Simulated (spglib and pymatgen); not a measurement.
Simulated powder pattern, Fe Kα, λ = 1.93735 Å (kinematic, ideal powder, no thermal factors, no anomalous dispersion; the 14 strongest lines at most, above 1 %, up to 2θ = 90°):

```csv
2θ (°),I/Imax (%)
34.58,36
40.46,37
42.53,100
42.73,13
46.01,41
48.07,67
55.66,17
64.84,6.9
70.20,11
70.35,10
72.01,10
72.25,13
72.77,15
76.71,25
```

**Question.** To which candidate does the pattern belong?
A) DyNiSb2, P4/nmm, origin choice 1 (No. 129), a = b = 4.3769 Å, c = 9.2574 Å, α = β = γ = 90.00°
B) ErSbRh, Pnma (No. 62), a = 7.0874 Å, b = 4.5300 Å, c = 7.7453 Å, α = β = γ = 90.00°
C) Er5Ni2Sb, I4/mcm (No. 140), a = b = 7.5203 Å, c = 13.1827 Å, α = β = γ = 90.00°
D) Er6FeSb2, P-62m (No. 189), a = b = 8.1163 Å, c = 4.1371 Å, α = β = 90.00°, γ = 120.00°

**Answer.** C, Er5Ni2Sb, I4/mcm (No. 140), a = b = 7.5203 Å, c = 13.1827 Å, α = β = γ = 90.00°

Other candidates: ErSbRh, DFT-relaxed, Materials Project mp-1213025; DyNiSb2, DFT-relaxed, Materials Project mp-1079636; Er6FeSb2, DFT-relaxed, Materials Project mp-1206054.

Coordinates from mp-1213207 of the Materials Project (computed, not measured). (spglib and pymatgen; tolerance 0.01 Å.)
